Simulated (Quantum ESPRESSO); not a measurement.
**Magnetic state of LaBRh3 from several starts**

Does LaBRh3 prefer parallel or opposed moments, or none?

Main program and level: Quantum ESPRESSO 7.5; PBE; plane waves with GBRV 1.5 PBE potentials, no spin-orbit coupling.

## Step 1: Set-up

It takes space group Pm-3m (No. 221, cubic). The conventional cell has a = 4.242 Å, b = 4.242 Å, c = 4.242 Å, α = 90.00°, β = 90.00°, γ = 90.00°. La has 12 Rh at 3.00 Å and 8 B at 3.67 Å nearest. B has 6 Rh at 2.12 Å and 8 La at 3.67 Å nearest. Rh has 2 B at 2.12 Å and 8 Rh at 3.00 Å and 4 La at 3.00 Å nearest. Farther neighbours are not listed.

The cell comes from the Crystallography Open Database.

## Step 2: Run 1, typed as ferro +++

The signs are those of the starting moments on the seeded atoms, the atoms that are given a moment.

Input file pw.in:

```
&CONTROL
  calculation = 'scf'
  prefix = 'pwscf'
  outdir = './tmp'
  pseudo_dir = './pseudo'
  disk_io = 'nowf'
/
&SYSTEM
  ibrav = 0
  nat = 5
  ntyp = 3
  ecutwfc = 40
  ecutrho = 280
  nbnd = 41
  occupations = 'smearing'
  smearing = 'fd'
  degauss = 0.00183747
  nspin = 2
  starting_magnetization(1) = 0
  starting_magnetization(2) = 0
  starting_magnetization(3) = 0.0667
/
&ELECTRONS
  conv_thr = 1d-08
  electron_maxstep = 150
  mixing_beta = 0.3
/
ATOMIC_SPECIES
La    138.9055 la_pbe_v1.uspp.F.UPF
B      10.8100 b_pbe_v1.4.uspp.F.UPF
Rh    102.9055 rh_pbe_v1.4.uspp.F.UPF
CELL_PARAMETERS bohr
   8.0162182207    0.0000000000    0.0000000000
   0.0000000000    8.0162182207    0.0000000000
   0.0000000000    0.0000000000    8.0162182207
ATOMIC_POSITIONS crystal
La      0.0000000000    0.0000000000    0.0000000000
B       0.5000000000    0.5000000000    0.5000000000
Rh      0.0000000000    0.5000000000    0.5000000000
Rh      0.5000000000    0.0000000000    0.5000000000
Rh      0.5000000000    0.5000000000    0.0000000000
K_POINTS automatic
6 6 6 0 0 0
```

Run with:

```bash
$ OMP_NUM_THREADS=1 mpirun -n 2 pw.x -nk 2 -in pw.in > pw.out
```

What it wrote:

```text
Program PWSCF v.7.5 starts

     Message from routine setup:
     using ibrav=0 with symmetry is DISCOURAGED, use correct ibrav instead

     K-points division:     npool     =       2
     Subspace diagonalization in iterative solution of the eigenvalue problem:

     G-vector sticks info
     --------------------
     sticks:   dense  smooth     PW     G-vecs:    dense   smooth      PW
     Sum        1433     821    241                40651    17557    2945

     Using Slab Decomposition

     bravais-lattice index     =            0
     lattice parameter (alat)  =       8.0162  a.u.
     unit-cell volume          =     515.1202 (a.u.)^3
     number of atoms/cell      =            5
     number of atomic types    =            3
     number of electrons       =        59.00
     number of Kohn-Sham states=           41
     kinetic-energy cutoff     =      40.0000  Ry
     charge density cutoff     =     280.0000  Ry
     scf convergence threshold =      1.0E-08
     mixing beta               =       0.3000
     number of iterations used =            8  plain     mixing
     Exchange-correlation=  SLA  PW   PBX  PBC
                           (   1   4   3   4   0   0   0)

     celldm(1)=   8.016218  celldm(2)=   0.000000  celldm(3)=   0.000000
     celldm(4)=   0.000000  celldm(5)=   0.000000  celldm(6)=   0.000000

     crystal axes: (cart. coord. in units of alat)
               a(1) = (   1.000000   0.000000   0.000000 )
               a(2) = (   0.000000   1.000000   0.000000 )
               a(3) = (   0.000000   0.000000   1.000000 )

     reciprocal axes: (cart. coord. in units 2 pi/alat)
               b(1) = (  1.000000  0.000000  0.000000 )
               b(2) = (  0.000000  1.000000  0.000000 )
               b(3) = (  0.000000  0.000000  1.000000 )

     PseudoPot. # 1 for La read from file:
     la_pbe_v1.uspp.F.UPF
     Pseudo is Ultrasoft + core correction, Zval = 11.0
     Generated by new atomic code, or converted to UPF format
     Using radial grid of  995 points,  8 beta functions with:
                l(1) =   0
                l(2) =   0
                l(3) =   1
                l(4) =   1
                l(5) =   2
                l(6) =   2
                l(7) =   3
                l(8) =   3
     Q(r) pseudized with  8 coefficients,  rinner =    1.700   1.700   1.700
                                                       1.700   1.700   1.700
                                                       1.700

     PseudoPot. # 2 for B  read from file:
     b_pbe_v1.4.uspp.F.UPF
     Pseudo is Ultrasoft + core correction, Zval =  3.0
     Generated by new atomic code, or converted to UPF format
     Using radial grid of  781 points,  4 beta functions with:
                l(1) =   0
                l(2) =   0
                l(3) =   1
                l(4) =   1
     Q(r) pseudized with  8 coefficients,  rinner =    1.100   1.100   1.100

     PseudoPot. # 3 for Rh read from file:
     rh_pbe_v1.4.uspp.F.UPF
     Pseudo is Ultrasoft + core correction, Zval = 15.0
     Generated by new atomic code, or converted to UPF format
     Using radial grid of  969 points,  7 beta functions with:
                l(1) =   0
                l(2) =   0
                l(3) =   1
                l(4) =   1
                l(5) =   2
                l(6) =   2
                l(7) =   2
     Q(r) pseudized with  8 coefficients,  rinner =    1.200   1.200   1.200
                                                       1.200   1.200

     atomic species   valence    mass     pseudopotential
     La               11.00   138.90550     La( 1.00)
     B                 3.00    10.81000     B ( 1.00)
     Rh               15.00   102.90550     Rh( 1.00)

     Starting magnetic structure
     atomic species   magnetization
     La              0.000
     B               0.000
     Rh              0.067

     48 Sym. Ops., with inversion, found

   Cartesian axes

     site n.     atom                  positions (alat units)
         1        La     tau(   1) = (   0.0000000   0.0000000   0.0000000  )
         2        B      tau(   2) = (   0.5000000   0.5000000   0.5000000  )
         3        Rh     tau(   3) = (   0.0000000   0.5000000   0.5000000  )
         4        Rh     tau(   4) = (   0.5000000   0.0000000   0.5000000  )
         5        Rh     tau(   5) = (   0.5000000   0.5000000   0.0000000  )

     number of k points=    20  Fermi-Dirac smearing, width (Ry)=  0.0018
                       cart. coord. in units 2pi/alat
        k(    1) = (   0.0000000   0.0000000   0.0000000), wk =   0.0046296
        k(    2) = (   0.0000000   0.0000000   0.1666667), wk =   0.0277778
        k(    3) = (   0.0000000   0.0000000   0.3333333), wk =   0.0277778
        k(    4) = (   0.0000000   0.0000000  -0.5000000), wk =   0.0138889
        k(    5) = (   0.0000000   0.1666667   0.1666667), wk =   0.0555556
        [... 15 further k-points ...]

     Dense  grid:    40651 G-vectors     FFT dimensions: (  45,  45,  45)

     Smooth grid:    17557 G-vectors     FFT dimensions: (  36,  36,  36)

     Generating pointlists ...
     new r_m :   0.2917 (alat units)  2.3382 (a.u.) for type    1
     new r_m :   0.2063 (alat units)  1.6533 (a.u.) for type    2
     new r_m :   0.2063 (alat units)  1.6533 (a.u.) for type    3

     Initial potential from superposition of free atoms

     starting charge      57.4674, renormalised to      59.0000

     negative rho (up, down):  1.212E-01 1.104E-01
     Starting wfcs are   60 randomized atomic wfcs

     Self-consistent Calculation

     iteration #  1     ecut=    40.00 Ry     beta= 0.30
     Davidson diagonalization with overlap
     ethr =  1.00E-02,  avg # of iterations =  2.0

     negative rho (up, down):  1.097E-01 1.000E-01

     total energy              =    -621.90550390 Ry
     estimated scf accuracy    <       3.51640551 Ry

     total magnetization       =     0.76 Bohr mag/cell
     absolute magnetization    =     1.29 Bohr mag/cell

     iteration #  2     ecut=    40.00 Ry     beta= 0.30
     Davidson diagonalization with overlap
     ethr =  5.96E-03,  avg # of iterations =  2.2

     negative rho (up, down):  1.089E-01 1.015E-01

     total energy              =    -622.75097194 Ry
     estimated scf accuracy    <       0.56141617 Ry

     total magnetization       =     0.46 Bohr mag/cell
     absolute magnetization    =     0.74 Bohr mag/cell

     iteration #  3     ecut=    40.00 Ry     beta= 0.30
     Davidson diagonalization with overlap
     ethr =  9.52E-04,  avg # of iterations =  2.2

     negative rho (up, down):  1.071E-01 1.038E-01

     total energy              =    -622.79431104 Ry
     estimated scf accuracy    <       0.05810811 Ry

     total magnetization       =     0.70 Bohr mag/cell
     absolute magnetization    =     1.06 Bohr mag/cell

     [... further iterations left out ...]

     iteration # 13     ecut=    40.00 Ry     beta= 0.30
     Davidson diagonalization with overlap
     ethr =  4.05E-09,  avg # of iterations =  2.9

     negative rho (up, down):  1.040E-01 1.040E-01

     total energy              =    -622.81373875 Ry
     estimated scf accuracy    <       0.00000025 Ry

     total magnetization       =     0.02 Bohr mag/cell
     absolute magnetization    =     0.03 Bohr mag/cell

     iteration # 14     ecut=    40.00 Ry     beta= 0.30
     Davidson diagonalization with overlap
     ethr =  4.16E-10,  avg # of iterations =  4.9

     negative rho (up, down):  1.041E-01 1.041E-01

     total energy              =    -622.81374414 Ry
     estimated scf accuracy    <       0.00000070 Ry

     total magnetization       =    -0.00 Bohr mag/cell
     absolute magnetization    =     0.00 Bohr mag/cell

     iteration # 15     ecut=    40.00 Ry     beta= 0.30
     Davidson diagonalization with overlap
     ethr =  4.16E-10,  avg # of iterations =  3.4

     negative rho (up, down):  1.041E-01 1.040E-01

     total energy              =    -622.81374330 Ry
     estimated scf accuracy    <       0.00000005 Ry

     total magnetization       =     0.00 Bohr mag/cell
     absolute magnetization    =     0.00 Bohr mag/cell

     iteration # 16     ecut=    40.00 Ry     beta= 0.30
     Davidson diagonalization with overlap
     ethr =  8.44E-11,  avg # of iterations =  4.5

     negative rho (up, down):  1.041E-01 1.040E-01

     Magnetic moment per site  (integrated on atomic sphere of radius R)
     atom   1 (R=0.292)  charge=  8.2065  magn=  0.0003
     atom   2 (R=0.206)  charge=  2.1262  magn=  0.0003
     atom   3 (R=0.206)  charge= 11.3541  magn= -0.0024
     atom   4 (R=0.206)  charge= 11.3541  magn= -0.0024
     atom   5 (R=0.206)  charge= 11.3541  magn= -0.0024

     End of self-consistent calculation

     [... lines left out ...]
     the Fermi energy is    17.4512 ev

!    total energy              =    -622.81374451 Ry
     estimated scf accuracy    <          7.6E-09 Ry
     smearing contrib. (-TS)   =      -0.00066797 Ry
     internal energy E=F+TS    =    -622.81307654 Ry

     The total energy is F=E-TS. E is the sum of the following terms:
     one-electron contribution =    -122.95102500 Ry
     hartree contribution      =     107.44863371 Ry
     xc contribution           =    -142.50867405 Ry
     ewald contribution        =    -464.80201120 Ry

     total magnetization       =    -0.01 Bohr mag/cell
     absolute magnetization    =     0.01 Bohr mag/cell

     convergence has been achieved in  16 iterations

=------------------------------------------------------------------------------=
   JOB DONE.
=------------------------------------------------------------------------------=
```

It took 64 s on 2 MPI ranks of Arm Neoverse V2, shared host; peak memory 0.58 GiB; 2.1 min of CPU time.

Spin moment in the atom's sphere by atom:

| atom | spin moment in the atom's sphere (μB) |
| --- | --- |
| La1 | 0.0003 |
| B2 | 0.0003 |
| Rh3 | -0.0024 |
| Rh4 | -0.0024 |
| Rh5 | -0.0024 |

Numbers from this step:

- smearing term TS: 0.009088 eV
- magnetization: -0.007 μB
- absolute magnetization: 0.01 μB
- final state: non-magnetic

[end of part 1 of 2]

[Logs and program files are shortened in this print: banners, set-up blocks, solver, clock and traceback lines can be left out without a mark of their own.]

[Logs are printed without paths, hosts, clocks, repeated set-up lines and the standing remarks that a program may print on its own settings, such as how far it seeks lower states.]

[Hosts, paths, dates, database ids (printed as entryN), source tags and the programs' standing remarks are cut or masked in the printed files.]

[Where a cell is said to come from a database of computed structures, the database is the Materials Project.]
